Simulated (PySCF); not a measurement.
AlF, SMILES [Al][F] (connectivity only; charge and spin as stated), neutral, multiplicity 1.

Geometry optimised at PBE0-D3(BJ)/def2-TZVPD.

Two levels are set side by side: TDA-PBE/def2-TZVPD (PySCF) and ADC(3)/aug-cc-pVDZ (PySCF). Vertical, same geometry; the bases differ. Differences are taken from unrounded values.

| quantity | ADC(3) |
|---|---|
| lowest singlet excitation (eV) | 5.32 |

Q: What does TDA-PBE give, and how far is it from ADC(3)? (Estimate from the structure and the level; the computed values follow.)

A: 
```csv
quantity,TDA-PBE,TDA-PBE minus ADC(3)
lowest singlet excitation (eV),5.58,0.25
```

Rough cost on one machine, each run with all the roots and properties that it gave: ADC(3) against TDA-PBE about 20 times.
